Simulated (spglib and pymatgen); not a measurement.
**HoAgSn in P6₃mc**

Space group P6₃mc (No. 186); a = b = 4.6872 Å, c = 7.3827 Å, α = β = 90.00°, γ = 120.00°

```json
[
 {"atom": "Ho", "site": "2a", "symmetry": "3m.", "x": "0.0000", "y": "0.0000", "z": "0.2266"},
 {"atom": "Ag", "site": "2b", "symmetry": "3m.", "x": "0.3333", "y": "0.6667", "z": "0.0438"},
 {"atom": "Sn", "site": "2b", "symmetry": "3m.", "x": "0.3333", "y": "0.6667", "z": "0.4465"}
]
```

Q: Describe the stacking of atomic layers parallel to (001) and the surface mesh of an ideal cut.

A: Surface mesh 4.687 Å × 4.687 Å, angle 120.0°, area 19.03 Å². The stacking repeats (up to a lateral shift) every 7.383 Å. Layers (atoms within 0.1 Å grouped), per mesh:

```json
[
 {"layer": "1", "height (Å)": "0.00", "atoms": "Sn", "gap to next (Å)": "0.72"},
 {"layer": "2", "height (Å)": "0.72", "atoms": "Ag", "gap to next (Å)": "1.35"},
 {"layer": "3", "height (Å)": "2.07", "atoms": "Ho", "gap to next (Å)": "1.62"},
 {"layer": "4", "height (Å)": "3.69", "atoms": "Sn", "gap to next (Å)": "0.72"},
 {"layer": "5", "height (Å)": "4.41", "atoms": "Ag", "gap to next (Å)": "1.35"},
 {"layer": "6", "height (Å)": "5.76", "atoms": "Ho", "gap to next (Å)": "1.62"}
]
```

Structure: Materials Project mp-4311, relaxed with DFT. By spglib and pymatgen, symprec 0.01 Å.
